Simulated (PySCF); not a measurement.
Gas-phase reaction: GaH₂Cl + Cl₂ = GaCl₃ + 2 H

Method: PySCF energies plus ideal-gas RRHO corrections (1 bar). † marks an energy on the PBE0/def2-TZVP geometry and frequencies; other levels use their own. CCSD(T) freezes the core. Open shells (unrestricted): H (multiplicity 2); the rest are closed-shell singlets. Ga: all electrons, no relativistic terms. GaH₂Cl: computed as isolated molecules; such fragments, hydroxides, amides, oligomers or adducts are transient or little studied in the gas. CCSD(T) isn't extrapolated to the basis-set limit.

PBE0/def2-QZVP† gives ΔH°(298 K) = 53 kJ.

**Question.** What do CCSD(T)/def2-TZVPP†, PBE0/def2-TZVP, LDA/def2-TZVP† give?

**Answer.** CCSD(T)/def2-TZVPP†: 47 kJ; PBE0/def2-TZVP: 47 kJ; LDA/def2-TZVP†: 98 kJ. For scale, ΔH°(298 K) is 53 kJ at this level, 59 kJ at ωB97M-V/def2-TZVP†, and runs from -74 to 148 kJ over the 20 levels computed.
